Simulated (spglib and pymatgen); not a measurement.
A powder of LuAg₂ is tetragonal.

Simulated powder pattern, Cu Kα, λ = 1.54184 Å (kinematic, ideal powder, no thermal factors, no anomalous dispersion; the 18 strongest lines at most, above 1 %, up to 2θ = 90°):

```json
[
 {"2θ (°)": "19.61", "I/Imax (%)": "2.7"},
 {"2θ (°)": "26.40", "I/Imax (%)": "6.9"},
 {"2θ (°)": "34.88", "I/Imax (%)": "67"},
 {"2θ (°)": "38.77", "I/Imax (%)": "100"},
 {"2θ (°)": "40.33", "I/Imax (%)": "2.1"},
 {"2θ (°)": "50.15", "I/Imax (%)": "24"},
 {"2θ (°)": "53.96", "I/Imax (%)": "1.5"},
 {"2θ (°)": "54.36", "I/Imax (%)": "1.0"},
 {"2θ (°)": "57.56", "I/Imax (%)": "2.1"},
 {"2θ (°)": "61.44", "I/Imax (%)": "6.3"},
 {"2θ (°)": "65.14", "I/Imax (%)": "42"},
 {"2θ (°)": "72.63", "I/Imax (%)": "15"},
 {"2θ (°)": "73.65", "I/Imax (%)": "7.3"},
 {"2θ (°)": "83.17", "I/Imax (%)": "11"},
 {"2θ (°)": "84.15", "I/Imax (%)": "10"},
 {"2θ (°)": "86.49", "I/Imax (%)": "9.9"}
]
```

Problem. Index the lines and give the lattice centring and cell parameters.

Solution. Centring I, a = b = 3.638 Å, c = 9.055 Å, α = β = γ = 90.00°. Lines: 19.61° (002), 26.40° (101), 34.88° (110), 38.77° (103), 40.33° (112), 50.15° (200), 53.96° (114), 54.36° (202), 57.56° (211), 61.44° (006), 65.14° (213), 72.63° (116), 73.65° (220), 83.17° (206), 84.15° (310), 86.49° (303). The structure behind the pattern has space group I4/mmm (No. 139); the lines alone need not fix it.

Coordinates from mp-1018131 of the Materials Project (computed, not measured). By spglib and pymatgen, symprec 0.01 Å.
